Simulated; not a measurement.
DFT, PBE, plane waves, the program's default PAW files: TiTl2F6 (from the phase in space group 164, mp-10402) (F6TiTl2), 9 atoms, spin-polarised from a ferromagnetic start (1 μB on Ti), ending non-magnetic. Basis and mesh were picked for this test and aren't claimed converged.

```
Quantity                                                            Value
---------------------------------------  --------------------------------
cell                                     5.92, 5.92, 4.76 Å; 90, 90, 120°
task                                                         single point
k mesh                                                              6×6×6
hamiltonian.xc                                                        pbe
kind of files                                                         paw
scf.occupations.method                                        fermi_dirac
scf.occupations.width                                             0.05 eV
output.forces                                                        true
magnetization.spin_polarized                                         true
binding of workers (--pin)                                            off
k-point pools (--kpoint-pools)                                          1
memory maximum (--max-ram)                                           8GiB
accuracy                                                 medium (default)
basis.precision                                            auto (default)
basis.xc_grid                                                 2 (default)
scf.eigensolver.kind                                       auto (default)
scf.convergence.dr2_threshold                             1e-07 (default)
scf.lower_state_search                                    light (default)
k-points after symmetry (for each spin)                                34
bands at the start                                                     50
electrons                                                              80
plane waves at Γ                                                     2811
cutoff (eV)                                                           420
FFT grid                                                         40×40×32
symmetry operations                                                    12
```

Settings of this run: scf.mixing.algorithm = anderson, scf.mixing.preconditioner = auto, scf.mixing.ndim = 1, scf.algorithm = auto; 4 threads.

| iteration | dr2 (eV) | Hψ |
|---|---|---|
| 1 | 2.48e1 | 14100 |
| 2 | 5.95e0 | 7077 |
| 3 | 2.74e0 | 6231 |
| 4 | 1.49e0 | 3824 |
| 5 | 8.68e-1 | 4453 |
| 6 | 5.23e-1 | 3837 |
| 7 | 3.26e-1 | 3571 |
| 8 | 2.07e-1 | 3984 |
| 9 | 1.34e-1 | 3617 |
| 10 | 8.77e-2 | 3432 |
| 11 | 5.80e-2 | 3537 |
| 12 | 3.86e-2 | 3496 |
| 13 | 2.58e-2 | 3448 |
| 14 | 1.73e-2 | 3560 |
| … | … | … |
| 25 | 2.62e-4 | 3400 |
| 26 | 1.81e-4 | 3400 |
| 27 | 1.25e-4 | 3400 |
| 28 | 8.70e-5 | 3400 |
| 29 | 6.04e-5 | 3400 |
| 30 | 4.21e-5 | 3400 |
| 31 | 2.93e-5 | 3400 |
| 32 | 2.05e-5 | 3400 |
| … | … | … |
| 41 | 8.51e-7 | 3400 |
| 42 | 6.00e-7 | 3400 |
| 43 | 4.24e-7 | 3408 |
| 44 | 3.00e-7 | 3400 |
| 45 | 2.12e-7 | 3400 |
| 46 | 1.50e-7 | 3400 |
| 47 | 1.07e-7 | 3408 |
| 48 | 7.56e-8 | 6419 |

It converged after 48 SCF iterations (all cycles of the run, searches included).

Task: Which change of one setting makes this cycle converge in far fewer steps?

Result: Several could match; the one computed here: scf.mixing.ndim = 16 (13 SCF iterations (all cycles of the run, searches included)) or scf.mixing.ndim = not set (14 SCF iterations (all cycles of the run, searches included)), all else kept. The other changes of this size gave: scf.mixing.ndim = 4 (18). The first change moves the result by: energy under 0.001 meV/atom, forces (largest component) 0.012 meV/Å, magnetization equal as printed, absolute magnetization under 0.001 μB/atom. Counts are of single runs.

Keys are those of the program.
